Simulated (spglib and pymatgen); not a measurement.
Space group Pnma (No. 62); a = 7.4309 Å, b = 14.7172 Å, c = 7.5828 Å, α = 90.00°, β = 90.00°, γ = 90.00°

```csv
atom,site,symmetry,x,y,z
Sm,8d,1,0.1610,0.6220,0.3313
Sm,8d,1,0.4901,0.0924,0.3199
Sm,4c,.m.,0.1774,0.2500,0.4870
Rh,8d,1,0.1795,0.0390,0.5331
Rh,4c,.m.,0.0442,0.2500,0.9002
Rh,4c,.m.,0.3043,0.2500,0.1458
```

Primitive lattice vectors (Å):
```
 7.4309   0.0000   0.0000
 0.0000  14.7172   0.0000
 0.0000   0.0000   7.5828
```

### Question
Compute the reciprocal basis b1, b2, b3 (a_i·b_j = 2π δ_ij).

### Answer
rows in 1/Å:
```
0.8456  0.0000  0.0000
0.0000  0.4269  0.0000
0.0000  0.0000  0.8286
```

Zone volume 0.2991 Å⁻³.

### Question
How many irreducible k-points remain of a Γ-centred 6×3×6 mesh, with time reversal?

### Answer
32 of 108.

Coordinates from mp-1196525 of the Materials Project (computed, not measured). Analysis: spglib and pymatgen, 0.01 Å.
